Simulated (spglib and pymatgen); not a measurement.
A powder of Pr3(P3Pd10)2 is cubic.

Simulated powder pattern, Ag Kα, λ = 0.560885 Å (kinematic, ideal powder, no thermal factors, no anomalous dispersion; the 18 strongest lines at most, above 1 %, up to 2θ = 30°):

```json
[
 {"2θ (°)": "11.69", "I/Imax (%)": "23"},
 {"2θ (°)": "12.82", "I/Imax (%)": "29"},
 {"2θ (°)": "13.60", "I/Imax (%)": "100"},
 {"2θ (°)": "14.81", "I/Imax (%)": "30"},
 {"2θ (°)": "15.49", "I/Imax (%)": "25"},
 {"2θ (°)": "15.71", "I/Imax (%)": "9.3"},
 {"2θ (°)": "17.38", "I/Imax (%)": "13"},
 {"2θ (°)": "18.91", "I/Imax (%)": "3.6"},
 {"2θ (°)": "21.00", "I/Imax (%)": "4.9"},
 {"2θ (°)": "21.66", "I/Imax (%)": "8.5"},
 {"2θ (°)": "22.29", "I/Imax (%)": "33"},
 {"2θ (°)": "22.76", "I/Imax (%)": "15"},
 {"2θ (°)": "23.96", "I/Imax (%)": "6.5"},
 {"2θ (°)": "25.10", "I/Imax (%)": "4.3"},
 {"2θ (°)": "25.79", "I/Imax (%)": "20"},
 {"2θ (°)": "26.20", "I/Imax (%)": "11"},
 {"2θ (°)": "26.34", "I/Imax (%)": "4.7"},
 {"2θ (°)": "28.41", "I/Imax (%)": "4.2"}
]
```

Q: Assign Miller indices and find the cell.

A: Centring F, a = b = c = 12.310 Å, α = β = γ = 90.00°. Lines: 11.69° (420), 12.82° (422), 13.60° (333)+(511), 14.81° (440), 15.49° (531), 15.71° (600)+(442), 17.38° (622), 18.91° (640), 21.00° (800), 21.66° (644)+(820), 22.29° (660)+(822), 22.76° (751)+(555), 23.96° (911)+(753), 25.10° (931), 25.79° (844), 26.20° (933)+(771), 26.34° (860)+(10 0 0), 28.41° (10 4 0)+(864). The structure behind the pattern has space group Fm-3m (No. 225); the lines alone need not fix it.

Coordinates from mp-1209430 of the Materials Project (computed, not measured). By spglib and pymatgen, symprec 0.01 Å.
